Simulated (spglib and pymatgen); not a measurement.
Space group Pnma (No. 62); a = 6.7614 Å, b = 11.5780 Å, c = 11.9425 Å, α = 90.00°, β = 90.00°, γ = 90.00°

```
atom  site  symmetry       x       y       z
----  ----  --------  ------  ------  ------
Sr      8d         1  0.3333  0.0706  0.1101
Sr      4c       .m.  0.3444  0.2500  0.4674
Bi      4c       .m.  0.0995  0.7500  0.3734
Cl      8d         1  0.0935  0.0054  0.8542
Cl      4c       .m.  0.0857  0.2500  0.2723
O       8d         1  0.0787  0.1228  0.5483
O       4c       .m.  0.2043  0.2500  0.0103
```

### Question
How many optical modes are there at Γ, of which symmetry, and which show in IR and Raman spectra?

### Answer
Point group mmm, 40 atoms in the primitive cell, 120 modes. Γ = 17Ag + 13B1g + 17B2g + 13B3g + 13Au + 17B1u + 13B2u + 17B3u. Acoustic: B1u + B2u + B3u. IR active: 16B1u + 12B2u + 16B3u. Raman active: 17Ag + 13B1g + 17B2g + 13B3g. Silent: 13Au. (Labels as in phonopy's character tables, standard setting.)

The structure is the DFT-relaxed one (GGA, GGA+U or r2SCAN) of Materials Project entry mp-558642. Analysis: spglib and pymatgen, 0.01 Å.
